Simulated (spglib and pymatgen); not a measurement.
Space group Fm-3m (No. 225); a = b = c = 7.682 Å, α = β = γ = 90.00°

```json
[
 {"atom": "Na", "site": "4b", "symmetry": "m-3m", "x": "0.5000", "y": "0.5000", "z": "0.5000"},
 {"atom": "W", "site": "8c", "symmetry": "-43m", "x": "0.2500", "y": "0.2500", "z": "0.2500"},
 {"atom": "O", "site": "24d", "symmetry": "m.mm", "x": "0.0000", "y": "0.2500", "z": "0.2500"}
]
```

Problem. What layers does a cut along (111) meet, and what is the surface unit cell?

Solution. Surface mesh 5.432 Å × 5.432 Å, angle 120.0°, area 25.55 Å². The stacking repeats (up to a lateral shift) every 4.435 Å. Layers (atoms within 0.1 Å grouped), per mesh:

```
layer  height (Å)  atoms  gap to next (Å)
-----  ----------  -----  ---------------
1            0.00  Na O3             1.11
2            1.11      W             1.11
3            2.22     O3             1.11
4            3.33      W             1.11
```

The structure is the DFT-relaxed one (GGA, GGA+U or r2SCAN) of Materials Project entry mp-37307. Worked out with spglib and pymatgen to 0.01 Å.
